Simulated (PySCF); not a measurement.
Gas-phase reaction: 4 GeHCl₃ + Ge₃H₈ = 4 GeH₃ + 3 GeCl₄

Method: PySCF energies plus ideal-gas RRHO corrections (1 bar). † marks an energy on the PBE0/def2-TZVP geometry and frequencies; other levels use their own. MP2 freezes the core. 6-31G* has spherical d functions here. Open shells (unrestricted): GeH₃ (multiplicity 2); the rest are closed-shell singlets. B3LYP is the form with VWN-RPA correlation. Ge: all electrons, no relativistic terms. GeH₃: computed as isolated molecules; such fragments, hydroxides, amides, oligomers or adducts are transient or little studied in the gas. MP2 isn't extrapolated to the basis-set limit; its ΔH°(298 K) is 569.5 kJ in def2-SVP and 621.6 kJ in def2-TZVPP. The harmonic model lacks anharmonicity and excited electronic states, which grow with temperature; levels with a mode under 35 cm⁻¹ are left out. Internal rotation in Ge₃H₈ is treated as a harmonic vibration of one conformer, which makes the entropy rough.

```json
[
 {"level": "B3LYP/6-31G*", "ΔE electronic, kJ": "609", "ΔH°(298 K), kJ": "583", "ΔS°(298 K), J/K": "258", "ΔG°(2000 K), kJ": "106"},
 {"level": "B3LYP/def2-TZVP†", "ΔE electronic, kJ": "609", "ΔH°(298 K), kJ": "583", "ΔS°(298 K), J/K": "261", "ΔG°(2000 K), kJ": "100"},
 {"level": "HF/6-31G*", "ΔE electronic, kJ": "497", "ΔH°(298 K), kJ": "469", "ΔS°(298 K), J/K": "262", "ΔG°(2000 K), kJ": "-21"},
 {"level": "HF/def2-TZVP†", "ΔE electronic, kJ": "478", "ΔH°(298 K), kJ": "453", "ΔS°(298 K), J/K": "261", "ΔG°(2000 K), kJ": "-31"},
 {"level": "M06-2X/def2-TZVP†", "ΔE electronic, kJ": "588", "ΔH°(298 K), kJ": "563", "ΔS°(298 K), J/K": "261", "ΔG°(2000 K), kJ": "79"},
 {"level": "MP2/def2-TZVPP†", "ΔE electronic, kJ": "647", "ΔH°(298 K), kJ": "622", "ΔS°(298 K), J/K": "261", "ΔG°(2000 K), kJ": "138"},
 {"level": "PBE/def2-SVP", "ΔE electronic, kJ": "619", "ΔH°(298 K), kJ": "594", "ΔS°(298 K), J/K": "260", "ΔG°(2000 K), kJ": "114"},
 {"level": "PBE0/def2-SVP†", "ΔE electronic, kJ": "625", "ΔH°(298 K), kJ": "599", "ΔS°(298 K), J/K": "261", "ΔG°(2000 K), kJ": "116"},
 {"level": "PBE0/def2-TZVP", "ΔE electronic, kJ": "628", "ΔH°(298 K), kJ": "603", "ΔS°(298 K), J/K": "261", "ΔG°(2000 K), kJ": "119"},
 {"level": "LDA/def2-TZVP†", "ΔE electronic, kJ": "713", "ΔH°(298 K), kJ": "687", "ΔS°(298 K), J/K": "261", "ΔG°(2000 K), kJ": "204"},
 {"level": "ωB97X-V/def2-TZVP†", "ΔE electronic, kJ": "661", "ΔH°(298 K), kJ": "636", "ΔS°(298 K), J/K": "261", "ΔG°(2000 K), kJ": "152"}
]
```
ΔH° is lowest at HF/def2-TZVP† and highest at LDA/def2-TZVP†. No reference value is set beside these.
